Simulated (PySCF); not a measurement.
Gas-phase reaction: 6 SiO(OH)2 → 2 Si2O(OH)6 + 2 SiO + O2

Energies from PySCF (xtb for GFN2), thermal terms from the rigid-rotor harmonic-oscillator model, ideal gas at 1 bar. † marks an energy on the PBE0/def2-TZVP geometry and frequencies; other levels use their own. MP2 freezes the core. 6-31G* has spherical d functions here. Open shells (unrestricted): O2 (multiplicity 3); the rest are closed-shell singlets. GFN2 has no spin-polarisation term. No R ln 2 is added for the mirror-image form of Si2O(OH)6. SiO(OH)2, Si2O(OH)6: computed as isolated molecules; such fragments, hydroxides, amides, oligomers or adducts are transient or little studied in the gas. MP2 isn't extrapolated to the basis-set limit; its ΔH°(298 K) is -383.5 kJ in def2-SVP and -224.1 kJ in def2-TZVPP. The harmonic model lacks anharmonicity and excited electronic states, which grow with temperature; levels with a mode under 35 cm⁻¹ are left out. Internal rotation in SiO(OH)2, Si2O(OH)6 is treated as a harmonic vibration of one conformer, which makes the entropy rough.

```json
[
 {"level": "GFN2-xTB", "ΔE electronic, kJ": "638", "ΔH°(298 K), kJ": "638", "ΔS°(298 K), J/K": "-203", "ΔG°(2500 K), kJ": "1036"},
 {"level": "HF/6-31G*", "ΔE electronic, kJ": "-515", "ΔH°(298 K), kJ": "-511", "ΔS°(298 K), J/K": "-212", "ΔG°(2500 K), kJ": "-87"},
 {"level": "M06-2X/def2-TZVP†", "ΔE electronic, kJ": "-331", "ΔH°(298 K), kJ": "-325", "ΔS°(298 K), J/K": "-219", "ΔG°(2500 K), kJ": "123"},
 {"level": "MP2/def2-SVP†", "ΔE electronic, kJ": "-390", "ΔH°(298 K), kJ": "-384", "ΔS°(298 K), J/K": "-219", "ΔG°(2500 K), kJ": "64"},
 {"level": "LDA/def2-TZVP†", "ΔE electronic, kJ": "-269", "ΔH°(298 K), kJ": "-263", "ΔS°(298 K), J/K": "-219", "ΔG°(2500 K), kJ": "184"}
]
```
ΔH° is lowest at HF/6-31G* and highest at GFN2-xTB. No reference value is set beside these.
